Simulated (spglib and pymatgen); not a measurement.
**BaHoFe4O7 in P2₁**

```cif
data_Ba2Fe8Ho2O14
_chemical_formula_sum 'Ba2 Ho2 Fe8 O14'
_space_group_name_H-M_alt 'P21'
_space_group_IT_number 4
_space_group_name_Hall 'P 2yb'
_cell_length_a 6.28909
_cell_length_b 9.34999
_cell_length_c 6.40845
_cell_angle_alpha 90.000
_cell_angle_beta 91.650
_cell_angle_gamma 90.000
loop_
_atom_site_label
_atom_site_type_symbol
_atom_site_symmetry_multiplicity
_atom_site_Wyckoff_symbol
_atom_site_fract_x
_atom_site_fract_y
_atom_site_fract_z
_atom_site_occupancy
Ba1 Ba 2 a 0.76020 0.00260 0.26750 1
Ho1 Ho 2 a 0.25460 0.75260 0.25070 1
Fe1 Fe 2 a 0.00450 0.36840 0.26760 1
Fe2 Fe 2 a 0.27130 0.12610 0.49940 1
Fe3 Fe 2 a 0.23070 0.12140 0.00630 1
Fe4 Fe 2 a 0.47790 0.35790 0.21790 1
O1 O 2 a 0.23610 0.99110 0.25080 1
O2 O 2 a 0.23880 0.50150 0.25860 1
O3 O 2 a 0.54530 0.22690 0.45420 1
O4 O 2 a 0.95020 0.23180 0.04940 1
O5 O 2 a 0.55620 0.77630 0.06370 1
O6 O 2 a 0.03260 0.27470 0.53550 1
O7 O 2 a 0.75450 0.48960 0.25390 1
```

### Question
How many optical modes are there at Γ, of which symmetry, and which show in IR and Raman spectra?

### Answer
Point group 2, 26 atoms in the primitive cell, 78 modes. Γ = 39A + 39B. Acoustic: A + 2B. IR active: 38A + 37B. Raman active: 38A + 37B. Silent: none. (Labels as in phonopy's character tables, standard setting.)

The structure is the DFT-relaxed one (GGA, GGA+U or r2SCAN) of Materials Project entry mp-1194202. (spglib and pymatgen; tolerance 0.01 Å.)
